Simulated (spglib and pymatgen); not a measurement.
CsNO3 structure problem

The cell below is in an arbitrary setting: basis, origin, orientation and order of atoms are not standard.

```yaml
crystal:
  lattice:
    - [1.82352, -5.39824, -7.35553]
    - [8.88828, 4.31385, -12.73182]
    - [10.75448, -2.80788, -7.04251]
  atoms:
    - { symbol: Cs, position: [0.83488, 0.59369, 0.67032] }
    - { symbol: Cs, position: [0.33488, 0.09369, 0.17032] }
    - { symbol: Cs, position: [0.33488, 0.59369, 0.67032] }
    - { symbol: Cs, position: [0.83488, 0.09369, 0.17032] }
    - { symbol: Cs, position: [0.33488, 0.59369, 0.17032] }
    - { symbol: Cs, position: [0.83488, 0.59369, 0.17032] }
    - { symbol: Cs, position: [0.83488, 0.09369, 0.67032] }
    - { symbol: Cs, position: [0.33488, 0.09369, 0.67032] }
    - { symbol: N, position: [0.83488, 0.81778, 0.22214] }
    - { symbol: N, position: [0.33488, 0.86960, 0.67032] }
    - { symbol: N, position: [0.33488, 0.31778, 0.67032] }
    - { symbol: N, position: [0.78306, 0.31778, 0.72214] }
    - { symbol: N, position: [0.88670, 0.86960, 0.61850] }
    - { symbol: N, position: [0.28306, 0.36960, 0.17032] }
    - { symbol: N, position: [0.38670, 0.81778, 0.17032] }
    - { symbol: N, position: [0.83488, 0.36960, 0.11850] }
    - { symbol: O, position: [0.39216, 0.48218, 0.00365] }
    - { symbol: O, position: [0.00247, 0.87187, 0.11304] }
    - { symbol: O, position: [0.22457, 0.31459, 0.33791] }
    - { symbol: O, position: [0.89216, 0.20520, 0.78063] }
    - { symbol: O, position: [0.50155, 0.37279, 0.50273] }
    - { symbol: O, position: [0.22549, 0.31551, 0.16940] }
    - { symbol: O, position: [0.33396, 0.98218, 0.50365] }
    - { symbol: O, position: [0.77760, 0.98218, 0.56001] }
    - { symbol: O, position: [0.83580, 0.48218, 0.06001] }
    - { symbol: O, position: [0.83396, 0.70520, 0.28063] }
    - { symbol: O, position: [0.66821, 0.87279, 0.27971] }
    - { symbol: O, position: [0.16729, 0.37187, 0.67124] }
    - { symbol: O, position: [0.94427, 0.81551, 0.72760] }
    - { symbol: O, position: [0.50247, 0.81551, 0.66940] }
    - { symbol: O, position: [0.44519, 0.87279, 0.00273] }
    - { symbol: O, position: [0.16821, 0.81459, 0.83791] }
    - { symbol: O, position: [0.44427, 0.87187, 0.17124] }
    - { symbol: O, position: [0.66729, 0.31551, 0.22760] }
    - { symbol: O, position: [0.27760, 0.70520, 0.33699] }
    - { symbol: O, position: [0.72549, 0.37187, 0.61304] }
    - { symbol: O, position: [0.94519, 0.81459, 0.56093] }
    - { symbol: O, position: [0.00155, 0.31459, 0.06093] }
    - { symbol: O, position: [0.72457, 0.37279, 0.77971] }
    - { symbol: O, position: [0.33580, 0.20520, 0.83699] }
```

Q: Reduce this cell to its standard setting and name the space group.

A: Cubic, point group m-3, Pearson symbol cP40; the primitive cell holds 40 atoms. Sites, in one of the equivalent choices of origin:

Space group Pa-3 (No. 205); a = 9.304 Å, b = 9.304 Å, c = 9.304 Å, α = 90.00°, β = 90.00°, γ = 90.00°

```csv
atom,site,symmetry,x,y,z
Cs,4a,.-3.,0.0000,0.0000,0.0000
Cs,4b,.-3.,0.5000,0.5000,0.5000
N,8c,.3.,0.2759,0.2759,0.2759
O,24d,1,0.2209,0.3885,0.2218
```

Structure: Materials Project mp-1196533, relaxed with DFT. By spglib and pymatgen, symprec 0.01 Å.
